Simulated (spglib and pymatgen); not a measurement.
**Dy(BC)2 structure problem**

The cell below is in an arbitrary setting: basis, origin, orientation and order of atoms are not standard.

```
Dy(BC)2
1.0
    0.12233     3.47010     5.39567
   -4.24477     6.08447     3.81331
   -1.66241    -0.95219     3.01483
B C Dy
4 4 2
Cartesian
 -3.90682   7.42536   6.30633
 -3.80664   4.62002   5.47555
 -1.21745   4.31793   6.80785
 -3.10238   2.70098   5.25779
 -4.33062   6.83718  10.11912
 -4.32657   6.03678   5.63632
 -2.58244   1.28422   5.09703
 -2.45606   3.95393   6.00990
 -0.43975   2.82941   4.65044
 -3.39334   5.39555   8.06451
```

Question: Determine the space group and list the independent atoms.

Answer: Tetragonal, point group 4/mmm, Pearson symbol tP10; the primitive cell holds 10 atoms. Sites, in one of the equivalent choices of origin:

Space group P4/mbm (No. 127); a = 5.330 Å, b = 5.330 Å, c = 3.572 Å, α = 90.00°, β = 90.00°, γ = 90.00°

```json
[
 {"atom": "Dy", "site": "2a", "symmetry": "4/m..", "x": "0.0000", "y": "0.0000", "z": "0.0000"},
 {"atom": "B", "site": "4h", "symmetry": "m.2m", "x": "0.1364", "y": "0.3636", "z": "0.5000"},
 {"atom": "C", "site": "4h", "symmetry": "m.2m", "x": "0.3377", "y": "0.1623", "z": "0.5000"}
]
```

Coordinates from mp-2958 of the Materials Project (computed, not measured). Analysis: spglib and pymatgen, 0.01 Å.
